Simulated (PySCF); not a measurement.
Gas-phase reaction: H2SiNH + SiH2(NH2)2 ⇌ 3 NH + Si2H6

Computed with PySCF and rigid-rotor harmonic-oscillator thermochemistry at 1 bar. † marks an energy on the PBE0/def2-TZVP geometry and frequencies; other levels use their own. MP2 freezes the core. 6-31G* has spherical d functions here. Open shells (unrestricted): NH (multiplicity 3); the rest are closed-shell singlets. B3LYP is the form with VWN-RPA correlation. H2SiNH, SiH2(NH2)2: computed as isolated molecules; such fragments, hydroxides, amides, oligomers or adducts are transient or little studied in the gas. MP2 isn't extrapolated to the basis-set limit.

r2SCAN/def2-TZVP† gives ΔH°(298 K) = 1082 kJ.

Q: What do B3LYP/6-31G*, MP2/def2-SVP†, PBE/def2-SVP give?

A: B3LYP/6-31G*: 1017 kJ; MP2/def2-SVP†: 1072 kJ; PBE/def2-SVP: 1125 kJ. For scale, ΔH°(298 K) is 1082 kJ at this level, 1126 kJ at ωB97M-V/def2-TZVP†, and runs from 514 to 1382 kJ over the 19 levels computed.
